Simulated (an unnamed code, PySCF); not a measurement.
Gas-phase reaction (SMILES): [GeH3][c]1ccco1 [furan-2-ylgermane] + 5 C (CH4) + O (H2O) -> 2 C=C (C2H4) + CC (C2H6) + 2 CO (CH4O) + [CH3][GeH3] [methylgermane]; bond separation energy.

Geometries: B3LYP-D3(BJ)/def2-TZVP minima from the unnamed code. Cores are frozen in the correlated levels unless marked. Spin-orbit coupling is left out. The frozen core is the preceding noble-gas configuration, with the filled d and f shells of earlier blocks. No relativistic terms. CBS(X,Y): correlation extrapolated as X^-3; Hartree-Fock from the larger set. The bracket is a focal-point correction in the basis named. Unstable Hartree-Fock reference: [GeH3][c]1ccco1. Thermal terms are rigid-rotor harmonic-oscillator values from B3LYP-D3(BJ) frequencies (unnamed code or PySCF) at 298.15 K and 1 atm. 1 Eh = 627.5095 kcal/mol.

```csv
species,"E, RI-MP2/CBS(cc-pVTZ,cc-pVQZ)+[CCSD(T)-MP2]/cc-pVTZ (unnamed code) (Eh)","E, PBE-D3(BJ)/def2-TZVPD (unnamed code + dftd3) (Eh)",H - E (Eh)
[GeH3][c]1ccco1,-2306.47237,-2307.72501,0.09038
C (CH4),-40.46125,-40.46420,0.04840
C=C (C2H4),-78.47961,-78.50286,0.05494
CC (C2H6),-79.71807,-79.73427,0.07887
CO (CH4O),-115.61425,-115.63404,0.05533
O (H2O),-76.37659,-76.38147,0.02495
[CH3][GeH3],-2117.17924,-2118.34290,0.06456
```

Task: Work out ΔE and ΔH at 298.15 K at the first level, then ΔH at the second.

Result: 
1. ΔE = [2×(-78.47961) + (-79.71807) + 2×(-115.61425) + (-2117.17924)] - [(-2306.47237) + 5×(-40.46125) + (-76.37659)] = 0.07018 Eh = 44.0 kcal/mol at RI-MP2/CBS(cc-pVTZ,cc-pVQZ)+[CCSD(T)-MP2]/cc-pVTZ.
2. The terms H - E add up to 0.00664 Eh, so ΔH = (0.07018 + (0.00664))×627.5095 = 48.2 kcal/mol.
3. At PBE-D3(BJ)/def2-TZVPD the same steps give ΔE = 48.0 and ΔH = 52.2 kcal/mol, a shift of +4.0 from the first level.
4. These values are not checked against measurement here, since the tables used lack a sound gas-phase enthalpy of formation for at least one species.
